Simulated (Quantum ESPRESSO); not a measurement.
Field gradients of BaGaBO$_{3}$F$_{2}$ from PBE PAW (JTH datasets; density from pw.x of a modified build of Quantum ESPRESSO, gradients reconstructed from it by a script), 22.5 Ha, k-mesh 5×5×3 through Γ:

```xyz
16
Lattice="4.9070 0.0000 0.0000 -2.4535 4.2496 0.0000 0.0000 0.0000 9.6200" Properties=species:S:1:pos:R:3 pbc="T T T"
Ga     0.0000     2.8331     2.4050
Ga     2.4535     1.4165     7.2150
Ba     0.0000     0.0000     0.0000
Ba     0.0000     0.0000     4.8100
B      2.4535     1.4165     2.4050
B      0.0000     2.8331     7.2150
F      0.0000     2.8331     0.4212
F      2.4535     1.4165     5.2312
F      2.4535     1.4165     9.1988
F      0.0000     2.8331     4.3888
O      1.0791     1.3030     2.4050
O     -0.5889     1.5861     7.2150
O      3.2390     0.2830     2.4050
O      1.3744     2.9466     7.2150
O      3.0424     2.6635     2.4050
O     -0.7855     3.9665     7.2150
```
The cell was made here from an entry of the Crystallography Open Database (unchecked): atoms relaxed with PBE in the measured cell (PBE without dispersion, pw.x of Quantum ESPRESSO, symmetry kept).  Stability against distortions was not tested.

Vzz is the sum of three terms, each taken along its main axis: the smooth valence density, the ions (nucleus and frozen core) with the augmentation charges of all other spheres, and the all-electron minus smooth density in the atom's own sphere. The split hangs on the datasets.  Cores are frozen. Against all-electron runs on small test molecules, this scheme's |Vzz| missed by −8 % on Ga, +19 % on B, −6 to +4 % (−29 % in KF) on F, −2 to +6 % on O. Ba had no test against all-electron runs. Spin–orbit coupling is left out, a limit on Ba.

```csv
site,smooth valence density,ions and other spheres,own sphere,Vzz (a.u.)
"Ga (atoms 1, 2)",0.020,-0.013,?,?
"Ba (atoms 3, 4)",-0.004,0.003,?,?
"B (atoms 5, 6)",1.045,-0.874,?,?
"F (atoms 7, 8, 9, 10)",0.011,0.107,?,?
"O (atoms 11, 12, 13, 14, 15, 16)",-0.165,0.349,?,?
```

### Question
Some entries are withheld; supply them.

### Answer

- Ga (atoms 1, 2), own sphere: 0.572
- Ga (atoms 1, 2), Vzz (a.u.): 0.579
- Ba (atoms 3, 4), own sphere: -0.111
- Ba (atoms 3, 4), Vzz (a.u.): -0.111
- B (atoms 5, 6), own sphere: 0.147
- B (atoms 5, 6), Vzz (a.u.): 0.318
- F (atoms 7, 8, 9, 10), own sphere: 0.558
- F (atoms 7, 8, 9, 10), Vzz (a.u.): 0.676
- O (atoms 11, 12, 13, 14, 15, 16), own sphere: 0.556
- O (atoms 11, 12, 13, 14, 15, 16), Vzz (a.u.): 0.739
